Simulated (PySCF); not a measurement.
Gas-phase reaction: 3 N2 + 4 Si2H5 = 4 H3SiNH2 + 2 Si2N

Energies from PySCF (xtb for GFN2), thermal terms from the rigid-rotor harmonic-oscillator model, ideal gas at 1 bar. † marks an energy on the PBE0/def2-TZVP geometry and frequencies; other levels use their own. Open shells (unrestricted): Si2H5 (multiplicity 2), Si2N (multiplicity 2, electronic degeneracy 4); the rest are closed-shell singlets. GFN2 has no spin-polarisation term. Spin-orbit splitting is ignored; it lowers the true energy and changes the entropy of Si2N. Si2H5, H3SiNH2: computed as isolated molecules; such fragments, hydroxides, amides, oligomers or adducts are transient or little studied in the gas. The harmonic model lacks anharmonicity and excited electronic states, which grow with temperature; levels with a mode under 35 cm⁻¹ are left out. Internal rotation in Si2H5, H3SiNH2 is treated as a harmonic vibration of one conformer, which makes the entropy rough.

| level | ΔE electronic, kJ | ΔH°(298 K), kJ | ΔS°(298 K), J/K | ΔG°(1000 K), kJ |
|---|---|---|---|---|
| GFN2-xTB | -973 | -890 | -178 | -699 |
| PBE/def2-SVP | -305 | -221 | -181 | -28 |
| PBE/def2-TZVP† | -368 | -282 | -167 | -104 |
| r2SCAN/def2-TZVP† | -358 | -272 | -167 | -94 |
| ωB97X-V/def2-TZVP† | -319 | -233 | -167 | -55 |
ΔH° is lowest at GFN2-xTB and highest at PBE/def2-SVP. No reference value is set beside these.
